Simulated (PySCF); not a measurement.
Input file for PySCF: R-M06-2X/6-31G* on C4H6 (SMILES C=CC=C).

```python
from pyscf import gto, scf, dft, mp
from pyscf.data.elements import chemcore

mol = gto.M(
    atom='''
    C    -1.83471754   -0.16736134    0.03588916
    C    -0.57450390   -0.18991621   -0.40090173
    C     0.57451072    0.18987120    0.40092201
    C     1.83471574    0.16737854   -0.03589618
    H    -2.66125714   -0.45941324   -0.59757834
    H    -2.07576500    0.14573494    1.04519346
    H    -0.36727774   -0.50910691   -1.41864034
    H     0.36728457    0.50906851    1.41865887
    H     2.66125775    0.45944335    0.59756193
    H     2.07575254   -0.14569882   -1.04520885
    ''',
    basis='6-31g*',
    cart=True,
    charge=0, spin=0, verbose=3, max_memory=1800)
mf = dft.RKS(mol, xc='m062x')
mf.conv_tol = 1e-8
mf.max_cycle = 100
mf.kernel()
if not mf.converged:
    mf = mf.newton().run(mf.mo_coeff, mf.mo_occ)
```

The log:

```
converged SCF energy = -155.903465344017
```

Self-consistency was reached.

Cost: about 5 core-seconds (a rough figure).
